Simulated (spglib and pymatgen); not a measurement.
Ho3(CuGe)4 in Immm

Space group Immm (No. 71); a = 4.160 Å, b = 6.594 Å, c = 13.791 Å, α = β = γ = 90.00°

```json
[
 {"atom": "Ho", "site": "4i", "symmetry": "mm2", "x": "0.0000", "y": "0.0000", "z": "0.1308"},
 {"atom": "Ho", "site": "2d", "symmetry": "mmm", "x": "0.0000", "y": "0.5000", "z": "0.0000"},
 {"atom": "Cu", "site": "8l", "symmetry": "m..", "x": "0.0000", "y": "0.1892", "z": "0.3312"},
 {"atom": "Ge", "site": "4j", "symmetry": "mm2", "x": "0.0000", "y": "0.5000", "z": "0.2167"},
 {"atom": "Ge", "site": "4h", "symmetry": "m2m", "x": "0.5000", "y": "0.1912", "z": "0.0000"}
]
```

Problem. How many optical modes are there at Γ, of which symmetry, and which show in IR and Raman spectra?

Solution. Point group mmm, 11 atoms in the primitive cell, 33 modes. Γ = 5Ag + 2B1g + 3B2g + 5B3g + Au + 6B1u + 6B2u + 5B3u. Acoustic: B1u + B2u + B3u. IR active: 5B1u + 5B2u + 4B3u. Raman active: 5Ag + 2B1g + 3B2g + 5B3g. Silent: Au. (Labels as in phonopy's character tables, standard setting.)

Structure: Materials Project mp-3683, relaxed with DFT. (spglib and pymatgen; tolerance 0.01 Å.)
